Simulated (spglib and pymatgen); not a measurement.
**LiCu₃: one structure**

LiCu$_{3}$: cubic, a = 3.5925 Å, b = 3.5925 Å, c = 3.5925 Å, α = 90.00°, β = 90.00°, γ = 90.00°.

**Question.** Compute d for (210) and (112) and their interplanar angle.

**Answer.** d(210) = 1.607 Å, d(112) = 1.467 Å, angle between normals 56.8°; both lie in the zone [2 -4 1].

**Question.** Compute d for (-1 3 2) and (3 0 -1) and their interplanar angle.

**Answer.** d(-1 3 2) = 0.960 Å, d(3 0 -1) = 1.136 Å, angle between normals 115.0°; both lie in the zone [-3 5 -9].

**Question.** Give the spacings of the planes (-2 3 -1) and (221) and the angle between them.

**Answer.** d(-2 3 -1) = 0.960 Å, d(221) = 1.197 Å, angle between normals 84.9°; both lie in the zone [1 0 -2].

Structure: Materials Project mp-1185312, relaxed with DFT. By spglib and pymatgen, symprec 0.01 Å.
